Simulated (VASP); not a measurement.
# Lattice of MnAs across functionals and dispersion corrections, part 2 of 9

How close do the usual functionals, with and without dispersion, come to the cell of MnAs? The start is a cell from a database of measured crystal structures.

VASP 6.6.1, plane waves and PAW; the level of theory is named at each step.

Still holding for the runs below: The k-mesh is coarse for a metal. A U on the itinerant d states of such a compound is hard to justify; it moves the bands at the Fermi level and favours large moments.

So far. Step 2 (Magnetic order: ferromagnetic): The run ends ferromagnetic with a largest moment of 4.01 μB, and the mesh shows no gap.

The database entry behind the starting cell differs from later determinations by our own check (0.1 to 0.3 % short, probably kX units), so it need not match the best structure at ambient conditions.

### 3. Magnetic order: antiferromagnetic within the cell

This step: LDA, DFT+U (Mn d 4 eV), spin-polarised from an antiferromagnetic start; plane waves and PAW (Mn_pv, As) (VASP 6.6.1).

Next, a pattern with opposite moments.

INCAR

```
SYSTEM = MnAs
PREC = Accurate
ENCUT = 400
EDIFF = 1E-06
NELM = 100
ISMEAR = -1
SIGMA = 0.05
LREAL = .FALSE.
ALGO = Normal
GGA = CA
NBANDS = 26
ISPIN = 2
MAGMOM = 4 -4 0 0
LDAU = .TRUE.
LDAUTYPE = 2
LDAUL = 2 -1
LDAUU = 4 0
LDAUJ = 0 0
LDAUPRINT = 1
LASPH = .TRUE.
LMAXMIX = 4
LORBIT = 11
LWAVE = .FALSE.
LCHARG = .FALSE.
KPAR = 8
ISIF = 2
```

POSCAR

```
MnAs
1.0
    3.7100000000      0.0000000000      0.0000000000
   -1.8550000000      3.2129542480      0.0000000000
    0.0000000000      0.0000000000      5.6910000000
Mn As
2 2
Direct
    0.0000000000      0.0000000000      0.0000000000
    0.0000000000      0.0000000000      0.5000000000
    0.3333333333      0.6666666667      0.2500000000
    0.6666666667      0.3333333333      0.7500000000
```

KPOINTS

```
Automatic mesh
0
Gamma
7 7 4
0 0 0
```

PAW data sets: Mn_pv and As (PBE family, release 64).

Run with:

```sh
$ mpirun -np 8 vasp_std
```

Output:

```text
[banner, memory and clock lines left out]
running    8 mpi-ranks, on    1 nodes
 distrk:  each k-point on    1 cores,    8 groups
 distr:  one band on    1 cores,    1 groups

 POSCAR found type information on POSCAR MnAs
 POSCAR found :  2 types and       4 ions
 [... a notice as in an earlier step ...]

 [... a notice as in an earlier step ...]

 LDA part: xc-table for (Slater(with rela. corr.)+CA(PZ))
 , standard interpolation
 POSCAR, INCAR and KPOINTS ok, starting setup
 FFT: planning ... GRIDC
 FFT: planning ... GRID_SOFT
 FFT: planning ... GRID
 WAVECAR not read
 entering main loop
       N       E                     dE             d eps       ncg     rms          rms(c)
DAV:   1     0.299311294934E+03    0.29931E+03   -0.17441E+04  2776   0.123E+03
DAV:   2    -0.909923170343E+01   -0.30841E+03   -0.29853E+03  2520   0.370E+02
DAV:   3    -0.265217828759E+02   -0.17423E+02   -0.16999E+02  2898   0.953E+01
DAV:   4    -0.268990200318E+02   -0.37724E+00   -0.37561E+00  2774   0.136E+01
DAV:   5    -0.269038790697E+02   -0.48590E-02   -0.48580E-02  2892   0.177E+00    0.173E+01
DAV:   6    -0.270088130597E+02   -0.10493E+00   -0.32431E+01  2714   0.668E+01    0.208E+01
DAV:   7    -0.256816600780E+02    0.13272E+01   -0.10454E+01  2662   0.333E+01    0.715E+00
DAV:   8    -0.257913933705E+02   -0.10973E+00   -0.86403E-01  3108   0.605E+00    0.434E+00
DAV:   9    -0.257500680681E+02    0.41325E-01   -0.22083E-01  3346   0.451E+00    0.207E+00
DAV:  10    -0.257807805777E+02   -0.30713E-01   -0.43388E-02  2954   0.183E+00    0.115E+00
DAV:  11    -0.257930064765E+02   -0.12226E-01   -0.35128E-02  3324   0.116E+00    0.232E-01
DAV:  12    -0.257936692411E+02   -0.66276E-03   -0.18747E-03  2626   0.280E-01    0.125E-01
DAV:  13    -0.257938960111E+02   -0.22677E-03   -0.67191E-04  3388   0.160E-01    0.348E-02
DAV:  14    -0.257938912885E+02    0.47227E-05   -0.10169E-04  2888   0.806E-02    0.393E-02
DAV:  15    -0.257939052200E+02   -0.13932E-04   -0.38425E-05  2986   0.503E-02    0.114E-02
DAV:  16    -0.257939064001E+02   -0.11801E-05   -0.28009E-06  2110   0.156E-02    0.366E-03
DAV:  17    -0.257939064904E+02   -0.90256E-07   -0.55289E-07  1300   0.444E-03
   1 F= -.25793906E+02 E0= -.25779288E+02  d E =-.292367E-01  mag=    -0.0000
```

Wall time 5.6 s (8 MPI ranks of Intel Xeon 6975P-C (Granite Rapids), shared host); peak memory 1.5 GiB; 39 s of CPU time.

Parts of OUTCAR (step 3):

```text
 Found     24 irreducible k-points:

   k-points           NKPTS =     24   k-points in BZ     NKDIM =     24   number of bands    NBANDS=     26

   NELECT =      36.0000    total number of electrons

atom =   1  type =  1  l = 2

 onsite density matrix

spin component  1

  0.8949 -0.0000 -0.0000  0.0263  0.0000
 -0.0000  0.8872 -0.0000 -0.0000  0.0263
 -0.0000 -0.0000  0.8911 -0.0000 -0.0000
  0.0263 -0.0000 -0.0000  0.8872  0.0000
  0.0000  0.0263 -0.0000  0.0000  0.8949

spin component  2

  0.1044 -0.0000  0.0000 -0.0799 -0.0000
 -0.0000  0.1592  0.0000  0.0000 -0.0799
  0.0000  0.0000  0.0670  0.0000 -0.0000
 -0.0799  0.0000  0.0000  0.1592  0.0000
 -0.0000 -0.0799 -0.0000  0.0000  0.1044

 occupancies and eigenvectors

  o =  0.0474  v =  0.0000  0.0000  0.0000  0.0000  0.0000 -0.0000  0.5811  0.0000 -0.0000  0.8138      0.0000  0.0000  0.0000  0.0000  0.0000  0.0000  0.0000  0.0000  0.0000  0.0000
  o =  0.0474  v =  0.0000  0.0000  0.0000  0.0000  0.0000  0.8138  0.0000 -0.0000  0.5811  0.0000      0.0000  0.0000  0.0000  0.0000  0.0000  0.0000  0.0000  0.0000  0.0000  0.0000
  o =  0.0670  v =  0.0000  0.0000  0.0000  0.0000  0.0000 -0.0000  0.0000 -1.0000 -0.0000  0.0000      0.0000  0.0000  0.0000  0.0000  0.0000  0.0000  0.0000  0.0000  0.0000  0.0000
  o =  0.2163  v =  0.0000  0.0000  0.0000  0.0000  0.0000 -0.0000  0.8138  0.0000 -0.0000 -0.5811      0.0000  0.0000  0.0000  0.0000  0.0000  0.0000  0.0000  0.0000  0.0000  0.0000
  o =  0.2163  v =  0.0000  0.0000  0.0000  0.0000  0.0000  0.5811 -0.0000  0.0000 -0.8138 -0.0000      0.0000  0.0000  0.0000  0.0000  0.0000  0.0000  0.0000  0.0000  0.0000  0.0000
  o =  0.8645  v =  0.0000 -0.7565  0.0000 -0.0000  0.6540  0.0000  0.0000  0.0000  0.0000  0.0000      0.0000  0.0000  0.0000  0.0000  0.0000  0.0000  0.0000  0.0000  0.0000  0.0000
  o =  0.8645  v = -0.6540 -0.0000  0.0000  0.7565  0.0000  0.0000  0.0000  0.0000  0.0000  0.0000      0.0000  0.0000  0.0000  0.0000  0.0000  0.0000  0.0000  0.0000  0.0000  0.0000
  o =  0.8911  v = -0.0000 -0.0000 -1.0000 -0.0000 -0.0000  0.0000  0.0000  0.0000  0.0000  0.0000      0.0000  0.0000  0.0000  0.0000  0.0000  0.0000  0.0000  0.0000  0.0000  0.0000
  o =  0.9176  v =  0.0000  0.6540 -0.0000  0.0000  0.7565  0.0000  0.0000  0.0000  0.0000  0.0000      0.0000  0.0000  0.0000  0.0000  0.0000  0.0000  0.0000  0.0000  0.0000  0.0000
  o =  0.9176  v =  0.7565 -0.0000  0.0000  0.6540 -0.0000  0.0000  0.0000  0.0000  0.0000  0.0000      0.0000  0.0000  0.0000  0.0000  0.0000  0.0000  0.0000  0.0000  0.0000  0.0000

atom =   2  type =  1  l = 2

 onsite density matrix

spin component  1

  0.1044  0.0000  0.0000  0.0799 -0.0000
  0.0000  0.1592 -0.0000  0.0000  0.0799
  0.0000 -0.0000  0.0670 -0.0000 -0.0000
  0.0799  0.0000 -0.0000  0.1592 -0.0000
 -0.0000  0.0799 -0.0000 -0.0000  0.1044

spin component  2

  0.8949  0.0000  0.0000 -0.0263  0.0000
  0.0000  0.8872  0.0000  0.0000 -0.0263
  0.0000  0.0000  0.8911  0.0000 -0.0000
 -0.0263  0.0000  0.0000  0.8872 -0.0000
  0.0000 -0.0263 -0.0000 -0.0000  0.8949

 occupancies and eigenvectors

  o =  0.0474  v = -0.0000 -0.5811  0.0000  0.0000  0.8138  0.0000  0.0000  0.0000  0.0000  0.0000      0.0000  0.0000  0.0000  0.0000  0.0000  0.0000  0.0000  0.0000  0.0000  0.0000
  o =  0.0474  v =  0.8138 -0.0000 -0.0000 -0.5811  0.0000  0.0000  0.0000  0.0000  0.0000  0.0000      0.0000  0.0000  0.0000  0.0000  0.0000  0.0000  0.0000  0.0000  0.0000  0.0000
  o =  0.0670  v =  0.0000  0.0000  1.0000 -0.0000 -0.0000  0.0000  0.0000  0.0000  0.0000  0.0000      0.0000  0.0000  0.0000  0.0000  0.0000  0.0000  0.0000  0.0000  0.0000  0.0000
  o =  0.2163  v =  0.0000  0.8138 -0.0000 -0.0000  0.5811  0.0000  0.0000  0.0000  0.0000  0.0000      0.0000  0.0000  0.0000  0.0000  0.0000  0.0000  0.0000  0.0000  0.0000  0.0000
  o =  0.2163  v =  0.5811  0.0000  0.0000  0.8138 -0.0000  0.0000  0.0000  0.0000  0.0000  0.0000      0.0000  0.0000  0.0000  0.0000  0.0000  0.0000  0.0000  0.0000  0.0000  0.0000
  o =  0.8645  v =  0.0000  0.0000  0.0000  0.0000  0.0000  0.0000 -0.7565 -0.0000 -0.0000 -0.6540      0.0000  0.0000  0.0000  0.0000  0.0000  0.0000  0.0000  0.0000  0.0000  0.0000
  o =  0.8645  v =  0.0000  0.0000  0.0000  0.0000  0.0000 -0.6540  0.0000  0.0000 -0.7565  0.0000      0.0000  0.0000  0.0000  0.0000  0.0000  0.0000  0.0000  0.0000  0.0000  0.0000
  o =  0.8911  v =  0.0000  0.0000  0.0000  0.0000  0.0000  0.0000  0.0000 -1.0000 -0.0000 -0.0000      0.0000  0.0000  0.0000  0.0000  0.0000  0.0000  0.0000  0.0000  0.0000  0.0000
  o =  0.9176  v =  0.0000  0.0000  0.0000  0.0000  0.0000  0.0000  0.6540  0.0000  0.0000 -0.7565      0.0000  0.0000  0.0000  0.0000  0.0000  0.0000  0.0000  0.0000  0.0000  0.0000
  o =  0.9176  v =  0.0000  0.0000  0.0000  0.0000  0.0000 -0.7565 -0.0000 -0.0000  0.6540 -0.0000      0.0000  0.0000  0.0000  0.0000  0.0000  0.0000  0.0000  0.0000  0.0000  0.0000

 E-fermi :   6.4168

 spin component 1
 k-point     1 :       0.0000    0.0000    0.0000
  band No.  band energies     occupation
    ...
     12       2.2772      1.00000
     13       2.2772      1.00000
     14       2.5946      1.00000
     15       5.8271      0.99999
     16       5.8271      0.99999
     17       7.1710      0.00000
     18       7.1710      0.00000
     19       8.0547      0.00000
     20       8.4312      0.00000
     21       8.4312      0.00000
    ...

 k-point     2 :       0.1429    0.0000    0.0000
  band No.  band energies     occupation
    ...
     13       2.2439      1.00000
     14       2.5746      1.00000
     15       4.8850      1.00000
     16       5.6819      1.00000
     17       5.8405      0.99999
     18       6.7729      0.00081
     19       8.0973      0.00000
     20       8.3698      0.00000
     21       8.7801      0.00000
     22       9.0793      0.00000
    ...

 k-point     3 :       0.2857    0.0000    0.0000
  band No.  band energies     occupation
    ...
     14       2.5451      1.00000
     15       3.4739      1.00000
     16       4.4522      1.00000
     17       5.1739      1.00000
     18       6.4150      0.50909
     19       6.9721      0.00002
     20       8.1768      0.00000
     21       8.9850      0.00000
     22       9.2446      0.00000
     23      10.0399      0.00000
    ...

 k-point     4 :       0.4286    0.0000    0.0000
  band No.  band energies     occupation
    ...
     15       2.9157      1.00000
     16       3.5996      1.00000
     17       4.6424      1.00000
     18       5.6471      1.00000
     19       6.2891      0.92796
     20       8.1123      0.00000
     21       9.0552      0.00000
     22       9.0844      0.00000
     23       9.7842      0.00000
     24      10.9736      0.00000
    ...

  Total        0.2590102      0.2590102      0.2690437      0.0000000     -0.0000000      0.0000000
  in kB        6.1173096      6.1173096      6.3542796      0.0000000     -0.0000000      0.0000000
  external PRESSURE =       6.1962996 kB  Pullay stress =       0.0000000 kB

 POSITION                                       TOTAL-FORCE (eV/Angst)
 -----------------------------------------------------------------------------------
      0.00000      0.00000      0.00000         0.000000      0.000000     -0.000000
      0.00000      0.00000      2.84550         0.000000      0.000000     -0.000000
     -0.00000      2.14197      1.42275        -0.000000     -0.000000      0.000000
      1.85500      1.07098      4.26825         0.000000      0.000000     -0.000000
 -----------------------------------------------------------------------------------
    total drift:                               -0.000000      0.000000      0.000000

  FREE ENERGIE OF THE ION-ELECTRON SYSTEM (eV)
  ---------------------------------------------------
  free  energy   TOTEN  =       -25.7939064904 eV

  energy  without entropy=      -25.7646697706  energy(sigma->0) =      -25.77928813

 total charge
# of ion       s       p       d       tot
------------------------------------------
    1        0.297   6.265   5.025  11.588
    2        0.297   6.265   5.025  11.588
    3        1.242   1.554   0.044   2.839
    4        1.242   1.554   0.044   2.839
--------------------------------------------------
tot          3.078  15.637  10.138  28.853

 magnetization (x)
# of ion       s       p       d       tot
------------------------------------------
    1        0.032   0.041   3.853   3.926
    2       -0.032  -0.041  -3.853  -3.926
    3        0.000   0.000   0.000   0.000
    4        0.000   0.000   0.000   0.000
--------------------------------------------------
tot          0.000   0.000   0.000   0.000

[... 8 parts as in an earlier step ...]

[... 4 further parts left out ...]
```

This step gave:

| Property | Result |
| --- | --- |
| SCF cycles | 17 |
| bands | 26 |
| free energy (TOTEN) | -25.79 eV |
| energy at zero smearing | -25.78 eV |
| Fermi energy | 6.417 eV |
| pressure | 0.6196 GPa |

Spin moment in the PAW sphere by atom:

```csv
atom,spin moment in the PAW sphere (μB)
Mn1,3.93
Mn2,-3.93
As3,0.00
As4,0.00
```

The energy lies +92.6 meV an atom from the first pattern. The run ends antiferromagnetic with a largest moment of 3.93 μB, and the mesh shows no gap.

(Part 2 of 9 ends here.)

[Lines on the potential files, build, host, timing and source positions are cut from VASP's logs without a mark.]

[Logs are printed without paths, hosts, clocks, repeated set-up lines and the standing remarks that a program may print on its own settings, such as how far it seeks lower states.]

[Hosts, paths, dates, database ids (printed as entryN), source tags and the programs' standing remarks are cut or masked in the printed files.]

[A measured line is paired with the nearest computed mode of its activity, which favours agreement.]

[In band tables of VASP the shares of atoms and orbitals are scaled to a sum of 1 inside the atoms' spheres.]
